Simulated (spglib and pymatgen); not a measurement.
```cif
data_Cl8Gd6La2O8
_chemical_formula_sum 'La2 Gd6 Cl8 O8'
_space_group_name_H-M_alt 'Amm2'
_space_group_IT_number 38
_space_group_name_Hall 'A 2 -2'
_cell_length_a 3.98600
_cell_length_b 7.96997
_cell_length_c 13.83936
_cell_angle_alpha 90.000
_cell_angle_beta 90.000
_cell_angle_gamma 90.000
loop_
_space_group_symop_operation_xyz
  'x, y, z'
  '-x, -y, z'
  '-x, y, z'
  'x, -y, z'
  'x, y+1/2, z+1/2'
  '-x, -y+1/2, z+1/2'
  '-x, y+1/2, z+1/2'
  'x, -y+1/2, z+1/2'
loop_
_atom_site_label
_atom_site_type_symbol
_atom_site_symmetry_multiplicity
_atom_site_Wyckoff_symbol
_atom_site_fract_x
_atom_site_fract_y
_atom_site_fract_z
_atom_site_occupancy
La1 La 2 a 0.00000 0.00000 0.84040 1
Gd1 Gd 2 a 0.00000 0.00000 0.33180 1
Gd2 Gd 4 e 0.50000 0.25020 0.16590 1
Cl1 Cl 2 a 0.00000 0.00000 0.06600 1
Cl2 Cl 2 a 0.00000 0.00000 0.56680 1
Cl3 Cl 4 e 0.50000 0.24240 0.43490 1
O1 O 2 b 0.50000 0.50000 0.24810 1
O2 O 2 b 0.50000 0.50000 0.74870 1
O3 O 4 d 0.00000 0.24600 0.24830 1
```

Task: How many optical modes are there at Γ, of which symmetry, and which show in IR and Raman spectra?

Result: Point group mm2, 12 atoms in the primitive cell, 36 modes. Γ = 12A1 + 3A2 + 9B1 + 12B2. Acoustic: A1 + B1 + B2. IR active: 11A1 + 8B1 + 11B2. Raman active: 11A1 + 3A2 + 8B1 + 11B2. Silent: none. (Labels as in phonopy's character tables, standard setting.)

Structure: Materials Project mp-1222917, relaxed with DFT. (spglib and pymatgen; tolerance 0.01 Å.)
